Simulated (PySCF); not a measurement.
Gas-phase reaction: GaH3.NH3 + 2 GaCl3 + N → 3 GaCl2 + 2 NH3

Computed with PySCF and rigid-rotor harmonic-oscillator thermochemistry at 1 bar. † marks an energy on the PBE0/def2-TZVP geometry and frequencies; other levels use their own. MP2 freezes the core. 6-31G* has spherical d functions here. Open shells (unrestricted): N (multiplicity 4), GaCl2 (multiplicity 2); the rest are closed-shell singlets. B3LYP is the form with VWN-RPA correlation. Ga: all electrons, no relativistic terms. Adducts (GaH3.NH3) have no counterpoise correction, and HF, PBE, BLYP, B3LYP and PBE0 lack dispersion. GaH3.NH3, GaCl2: computed as isolated molecules; such fragments, hydroxides, amides, oligomers or adducts are transient or little studied in the gas. MP2 isn't extrapolated to the basis-set limit; its ΔH°(298 K) is -42.9 kJ in def2-SVP and -110.5 kJ in def2-TZVPP. The harmonic model lacks anharmonicity and excited electronic states, which grow with temperature; levels with a mode under 35 cm⁻¹ are left out. Soft modes under 120 cm⁻¹ make the harmonic entropy rough for GaH3.NH3, GaCl2.

```csv
level,"ΔE electronic, kJ","ΔH°(298 K), kJ","ΔS°(298 K), J/K","ΔG°(600 K), kJ"
B3LYP/6-31G*,-199,-173,206,-293
BLYP/def2-TZVP†,-280,-254,204,-373
MP2/def2-TZVPP†,-136,-110,204,-230
PBE/def2-SVP,-218,-194,205,-314
PBE/def2-TZVP†,-259,-233,204,-353
PBE0/def2-TZVP,-201,-175,204,-295
ωB97M-V/def2-TZVP†,-170,-144,204,-264
```
ΔH° is lowest at BLYP/def2-TZVP† and highest at MP2/def2-TZVPP†. No reference value is set beside these.
